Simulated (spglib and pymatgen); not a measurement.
Space group Cmcm (No. 63); a = 4.3101 Å, b = 26.2159 Å, c = 4.3209 Å, α = β = γ = 90.00°

```csv
atom,site,symmetry,x,y,z
Pr,4c,m2m,0.0000,0.1791,0.2500
Te,4c,m2m,0.0000,0.0771,0.7500
Te,4c,m2m,0.0000,0.5771,0.2500
Se,4c,m2m,0.0000,0.2943,0.2500
```

Decompose the zone-centre vibrations into irreducible representations and say which are IR or Raman active.

Point group mmm, 8 atoms in the primitive cell, 24 modes. Γ = 4Ag + 4B1g + 4B3g + 4B1u + 4B2u + 4B3u. Acoustic: B1u + B2u + B3u. IR active: 3B1u + 3B2u + 3B3u. Raman active: 4Ag + 4B1g + 4B3g. Silent: none. (Labels as in phonopy's character tables, standard setting.)

Structure: Materials Project mp-30125, relaxed with DFT. Worked out with spglib and pymatgen to 0.01 Å.
